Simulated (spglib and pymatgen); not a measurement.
Simulated powder pattern, Cu Kα1, λ = 1.54056 Å (kinematic, ideal powder, no thermal factors, no anomalous dispersion; the 14 strongest lines at most, above 1 %, up to 2θ = 90°):

| 2θ (°) | I/Imax (%) |
|---|---|
| 12.95 | 35 |
| 25.39 | 93 |
| 30.93 | 75 |
| 34.20 | 100 |
| 40.89 | 27 |
| 44.31 | 39 |
| 51.04 | 24 |
| 51.76 | 28 |
| 57.14 | 43 |
| 58.55 | 17 |
| 64.46 | 12 |
| 73.21 | 12 |
| 76.27 | 16 |
| 86.57 | 10 |

Q: To which candidate does the pattern belong?
A. Pr2TeO2, I4/mmm (No. 139), a = b = 4.0931 Å, c = 13.0367 Å, α = β = γ = 90.00°
B. CrClO, Pmmn, origin choice 1 (No. 59), a = 3.1901 Å, b = 3.8666 Å, c = 7.9525 Å, α = β = γ = 90.00°
C. KPrO2, R-3m, hexagonal axes (No. 166), a = b = 3.6593 Å, c = 18.7076 Å, α = β = 90.00°, γ = 120.00°
D. PrClO, P4/nmm, origin choice 1 (No. 129), a = b = 4.0850 Å, c = 6.8292 Å, α = β = γ = 90.00°

A: D, PrClO, P4/nmm, origin choice 1 (No. 129), a = b = 4.0850 Å, c = 6.8292 Å, α = β = γ = 90.00°

Other candidates: Pr2TeO2, DFT-relaxed, Materials Project mp-16032; CrClO, DFT-relaxed, Materials Project mp-22946; KPrO2, DFT-relaxed, Materials Project mp-4519.

Coordinates from mp-27984 of the Materials Project (computed, not measured). By spglib and pymatgen, symprec 0.01 Å.
